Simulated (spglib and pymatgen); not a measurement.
Simulated powder pattern, Cu Kα, λ = 1.54184 Å (kinematic, ideal powder, no thermal factors, no anomalous dispersion; the 14 strongest lines at most, above 1 %, up to 2θ = 90°):

```tsv
2θ (°)	I/Imax (%)
25.08	2.5
30.67	1.9
35.16	12
43.68	85
44.17	100
57.67	18
63.87	25
74.34	6.3
80.93	24
81.28	15
```

Pick the candidate that matches the pattern.
A. Cr2CoS4, Fd-3m, origin choice 1 (No. 227), a = b = c = 9.7800 Å, α = β = γ = 90.00°
B. CrCoSi, Pnma (No. 62), a = 5.7556 Å, b = 3.6007 Å, c = 6.7172 Å, α = β = γ = 90.00°
C. CrCoGe, P6₃/mmc (No. 194), a = b = 4.1005 Å, c = 5.1042 Å, α = β = 90.00°, γ = 120.00°
D. Sc4Co7Ge6, Im-3m (No. 229), a = b = c = 7.8544 Å, α = β = γ = 90.00°

C, CrCoGe, P6₃/mmc (No. 194), a = b = 4.1005 Å, c = 5.1042 Å, α = β = 90.00°, γ = 120.00°

Other candidates: CrCoSi, DFT-relaxed, Materials Project mp-1095673; Sc4Co7Ge6, DFT-relaxed, Materials Project mp-1190179; Cr2CoS4, DFT-relaxed, Materials Project mp-21299.

Structure: Materials Project mp-10394, relaxed with DFT. By spglib and pymatgen, symprec 0.01 Å.
